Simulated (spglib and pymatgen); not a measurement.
```cif
data_Al4Au4Sr2
_chemical_formula_sum 'Sr2 Al4 Au4'
_space_group_name_H-M_alt 'P4/nmm :1'
_space_group_IT_number 129
_space_group_name_Hall 'P 4ab 2ab -1ab'
_cell_length_a 4.48782
_cell_length_b 4.48782
_cell_length_c 10.53942
_cell_angle_alpha 90.000
_cell_angle_beta 90.000
_cell_angle_gamma 90.000
loop_
_space_group_symop_operation_xyz
  'x, y, z'
  '-y+1/2, x+1/2, z'
  '-x, -y, z'
  'y+1/2, -x+1/2, z'
  'x+1/2, -y+1/2, -z'
  '-y, -x, -z'
  '-x+1/2, y+1/2, -z'
  'y, x, -z'
  '-x+1/2, -y+1/2, -z'
  'y, -x, -z'
  'x+1/2, y+1/2, -z'
  '-y, x, -z'
  '-x, y, z'
  'y+1/2, x+1/2, z'
  'x, -y, z'
  '-y+1/2, -x+1/2, z'
loop_
_atom_site_label
_atom_site_type_symbol
_atom_site_symmetry_multiplicity
_atom_site_Wyckoff_symbol
_atom_site_fract_x
_atom_site_fract_y
_atom_site_fract_z
_atom_site_occupancy
Sr1 Sr 2 c 0.00000 0.50000 0.24885 1
Al1 Al 2 b 0.50000 0.50000 0.50000 1
Al2 Al 2 c 0.50000 0.00000 0.12435 1
Au1 Au 2 a 0.00000 0.00000 0.00000 1
Au2 Au 2 c 0.50000 0.00000 0.37109 1
```

### Question
Decompose the zone-centre vibrations into irreducible representations and say which are IR or Raman active.

### Answer
Point group 4/mmm, 10 atoms in the primitive cell, 30 modes. Γ = 3A1g + 2B1g + 5Eg + 5A2u + 5Eu. Acoustic: A2u + Eu. IR active: 4A2u + 4Eu. Raman active: 3A1g + 2B1g + 5Eg. Silent: none. (Labels as in phonopy's character tables, standard setting.)

Structure: Materials Project mp-1079278, relaxed with DFT. (spglib and pymatgen; tolerance 0.01 Å.)
